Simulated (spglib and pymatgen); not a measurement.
## K$_{3}$(SeO$_{4}$)$_{2}$ structure problem

K$_{3}$(SeO$_{4}$)$_{2}$: monoclinic, a = 15.2143 Å, b = 5.9913 Å, c = 10.2785 Å, α = 90.00°, β = 102.99°, γ = 90.00°.

**Question.** Give the spacings of the planes (212) and (-1 2 2) and the angle between them.

**Answer.** d(212) = 3.194 Å, d(-1 2 2) = 2.584 Å, angle between normals 42.4°; both lie in the zone [-2 -6 5].

**Question.** Compute d for (3 1 -1) and (1 1 -2) and their interplanar angle.

**Answer.** d(3 1 -1) = 3.788 Å, d(1 1 -2) = 3.886 Å, angle between normals 41.5°; both lie in the zone [-1 5 2].

**Question.** Give the spacings of the planes (2 3 -1) and (-1 2 2) and the angle between them.

**Answer.** d(2 3 -1) = 1.914 Å, d(-1 2 2) = 2.584 Å, angle between normals 43.9°; both lie in the zone [8 -3 7].

Coordinates from mp-721956 of the Materials Project (computed, not measured). Worked out with spglib and pymatgen to 0.01 Å.
